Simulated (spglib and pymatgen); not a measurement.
## ErSnGe in Cmcm

Space group Cmcm (No. 63); a = 4.195 Å, b = 16.362 Å, c = 4.032 Å, α = β = γ = 90.00°

```csv
atom,site,symmetry,x,y,z
Er,4c,m2m,0.0000,0.0951,0.2500
Sn,4c,m2m,0.0000,0.7438,0.2500
Ge,4c,m2m,0.0000,0.4483,0.2500
```

Task: List all atoms of the conventional cell.

Result: 12 atoms, in fractional coordinates:

```json
[
 {"atom": "Er", "x": "0.0000", "y": "0.0951", "z": "0.2500"},
 {"atom": "Er", "x": "0.0000", "y": "0.9049", "z": "0.7500"},
 {"atom": "Er", "x": "0.5000", "y": "0.4049", "z": "0.7500"},
 {"atom": "Er", "x": "0.5000", "y": "0.5951", "z": "0.2500"},
 {"atom": "Sn", "x": "0.0000", "y": "0.2562", "z": "0.7500"},
 {"atom": "Sn", "x": "0.0000", "y": "0.7438", "z": "0.2500"},
 {"atom": "Sn", "x": "0.5000", "y": "0.2438", "z": "0.2500"},
 {"atom": "Sn", "x": "0.5000", "y": "0.7562", "z": "0.7500"},
 {"atom": "Ge", "x": "0.0000", "y": "0.4483", "z": "0.2500"},
 {"atom": "Ge", "x": "0.0000", "y": "0.5517", "z": "0.7500"},
 {"atom": "Ge", "x": "0.5000", "y": "0.0517", "z": "0.7500"},
 {"atom": "Ge", "x": "0.5000", "y": "0.9483", "z": "0.2500"}
]
```

Structure: Materials Project mp-1071492, relaxed with DFT. (spglib and pymatgen; tolerance 0.01 Å.)
